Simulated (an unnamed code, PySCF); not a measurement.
Breaking a bond: AlF, singlet.

Computed with: RKS-PBE = restricted PBE/cc-pVDZ (unnamed code); RKS-PBE0 = restricted PBE0/cc-pVDZ (PySCF); UCCSD(T) = CCSD(T) on UHF/cc-pVDZ, 6 core orbitals frozen run with PySCF 2.14.0.

Energies relative to the lowest point of each curve near equilibrium, in kJ/mol:

```csv
R / Å,RKS-PBE,RKS-PBE0
1.33,361.4,346.3
1.41,193.2,181.6
1.62,13.2,10.3
1.66,4.1,2.7
1.75,0.5,2.2
1.93,35.7,43.3
2.25,146.8,163.9
2.50,233.8,257.8
3.31,429.7,474.5
4.49,551.5,617.8
4.95,573.3,645.2
6.63,604.8,691.6
```

Estimate the UCCSD(T) values at these points.

1.33: 359.5; 1.41: 189.8; 1.62: 11.5; 1.66: 3.2; 1.75: 1.7; 1.93: 42.2; 2.25: 165.6; 2.50: 262.9; 3.31: 500.1; 4.49: 592.3; 4.95: 595.3; 6.63: 596.9 (kJ/mol).

The restricted form behind RKS-PBE, RKS-PBE0 keeps the bonding electrons paired and can't separate into open-shell fragments. At the longest distance RKS-PBE0 leaves fractional charges on the fragments, a sign of delocalisation error or of the restricted form. The unrestricted determinant behind UCCSD(T) is spin-contaminated at 3.00 to 6.63 Å (<S²> up to 1.0, against 0.00 for a pure singlet).
